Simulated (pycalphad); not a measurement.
An equivalent pycalphad script:

```python
from pycalphad import Database, equilibrium, calculate, variables as v
import numpy as np
db = Database('COST507.tdb')
comps = ['AL', 'MG', 'LI', 'VA']
phases = ['AL12MG17', 'AL2LI3', 'AL4LI9', 'ALLI', 'ALLIMG_TAU', 'ALMG_BETA', 'ALMG_EPS', 'ALMG_GAMMA', 'BCC_A2', 'FCC_A1', 'HCP_A3', 'LIQUID']
eq = equilibrium(db, comps, phases, {v.X('MG'): 0.738, v.X('LI'): 0.0405, v.T: np.arange(1600, 349, -25), v.P: 101325, v.N: 1}, output=['HM', 'SM'])
```

Source of the numbers: pycalphad with the COST 507 light-alloy database (1999); pressure 1 atm. No gas phase is included, though pure Mg would boil below 1600 K. The data set is of 1999 and partly superseded. Phase fractions are per mole of atoms. Kinetics are ignored, which matters at the lower temperatures.

Results at three of the temperatures:

```
T = 1575.00 K, P = 101325 Pa, N = 1 mol of atoms
G = -102620 J/mol, H = 45679 J/mol, S = 94.16 J/(mol K)  (SER reference)
chemical potentials (J/mol): Al -108537, Mg -98994, Li -136333
phase             fraction      x(Al)      x(Mg)      x(Li)
LIQUID              1.0000     0.2215     0.7380     0.0405
```

```
T = 825.00 K, P = 101325 Pa, N = 1 mol of atoms
G = -39257 J/mol, H = 20644 J/mol, S = 72.61 J/(mol K)  (SER reference)
chemical potentials (J/mol): Al -44209, Mg -36325, Li -65595
phase             fraction      x(Al)      x(Mg)      x(Li)
LIQUID              1.0000     0.2215     0.7380     0.0405
```

```
T = 750.00 K, P = 101325 Pa, N = 1 mol of atoms
G = -33938 J/mol, H = 17271 J/mol, S = 68.28 J/(mol K)  (SER reference)
chemical potentials (J/mol): Al -37815, Mg -31384, Li -59274
phase             fraction      x(Al)      x(Mg)      x(Li)
LIQUID              0.8362     0.2491     0.7071     0.0439
HCP_A3              0.1638     0.0806     0.8960     0.0234
```

Changes of the phase set, refined by bisection:

```
T (K)                  phases above                  phases below
-----  ----------------------------  ----------------------------
773.8                        LIQUID               HCP_A3 + LIQUID
680.1               HCP_A3 + LIQUID  ALMG_GAMMA + HCP_A3 + LIQUID
650.9  ALMG_GAMMA + HCP_A3 + LIQUID    ALLI + ALMG_GAMMA + HCP_A3
```

Database names, with the compositions (at.%) that they take in these runs: ALMG_GAMMA: Mg 59 Al 41; ALLI: Al 50 Li 48 Mg 0. HCP_A3 is hcp.
